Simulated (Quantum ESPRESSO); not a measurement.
Field gradients of K₂NaScI₆ from PBE PAW (JTH datasets; density from pw.x of a modified build of Quantum ESPRESSO, gradients reconstructed from it by a script). The input of pw.x:

```
&CONTROL
  calculation = 'scf'
  prefix = 'x'
  pseudo_dir = './pseudo'
  outdir = './out'
  tprnfor = .true.
/
&SYSTEM
  ibrav = 0
  nat = 10
  ntyp = 4
  ecutwfc = 60
  ecutrho = 240
  occupations = 'fixed'
  nbnd = 44
/
&ELECTRONS
  conv_thr = 1e-11
/
ATOMIC_SPECIES
K 39.098 K.GGA_PBE-JTH.UPF
Na 22.990 Na.GGA_PBE-JTH.UPF
Sc 44.956 Sc.GGA_PBE-JTH.UPF
I 126.904 I.GGA_PBE-JTH.UPF
CELL_PARAMETERS angstrom
    0.000000000000     6.015195000000     6.015195000000
    6.015195000000     0.000000000000     6.015195000000
    6.015195000000     6.015195000000     0.000000000000
ATOMIC_POSITIONS crystal
K      0.750000000000     0.750000000000     0.750000000000
K      0.250000000000     0.250000000000     0.250000000000
Na     0.500000000000     0.500000000000     0.500000000000
Sc     0.000000000000     0.000000000000    -0.000000000000
I      0.759920000000     0.240080000000     0.240080000000
I      0.240080000000     0.759920000000     0.759920000000
I      0.240080000000     0.759920000000     0.240080000000
I      0.759920000000     0.240080000000     0.759920000000
I      0.240080000000     0.240080000000     0.759920000000
I      0.759920000000     0.759920000000     0.240080000000
K_POINTS automatic
4 4 4 0 0 0
```
Geometry: a computed entry of the Materials Project; it was not checked against measured cells. It is K2NaScI6 in Fm-3m; whether this form has been observed was not checked. Stability against distortions was not tested. The run has no spin polarisation.

Vzz is the sum of three terms, each taken along its main axis: the smooth valence density, the ions (nucleus and frozen core) with the augmentation charges of all other spheres, and the all-electron minus smooth density in the atom's own sphere. The split hangs on the datasets.  Cores are frozen. I had no test against all-electron runs. Spin–orbit coupling is left out, a limit on I.

| site | smooth valence density | ions and other spheres | own sphere | Vzz (a.u.) |
|---|---|---|---|---|
| I (atoms 5, 6, 7, 8, 9, 10) | -0.107 | 0.130 | … | … |

Question: Complete the blanks.

Answer: 
- I (atoms 5, 6, 7, 8, 9, 10), own sphere: 2.162
- I (atoms 5, 6, 7, 8, 9, 10), Vzz (a.u.): 2.184
